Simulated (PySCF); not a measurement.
The same groups moved round the core (butadiene amino+boryl). All species are isolated molecules in the gas phase. One relaxed conformer stands for each flexible species; it need not be the lowest. Strings in code marks are SMILES.

The four lowest singlet excitations (Tamm–Dancoff). Method: B3LYP-D3(BJ)/def2-TZVP // PBE0-D4/def2-TZVP (PySCF 2.14.0). B3LYP has the VWN-RPA correlation part, as in Gaussian. Excitations are Tamm–Dancoff values on a coarser integration grid. The basis has no diffuse functions, so Rydberg states are missing or too high.

| state | energy (eV) | wavelength (nm) | oscillator strength |
|---|---|---|---|
| S1 | 3.05 | 407 | 0.043 |
| S2 | 5.14 | 241 | 0.271 |
| S3 | 5.32 | 233 | 0.007 |
| S4 | 5.48 | 226 | 0.017 |

### Question
Identify which member gives these states.
A. `BC(=C)/C=C\N`
B. `B/C(N)=C\C=C`
C. `B/C(C=C)=C/N`
D. `B/C=C(\N)C=C`

### Answer
A, `BC(=C)/C=C\N`
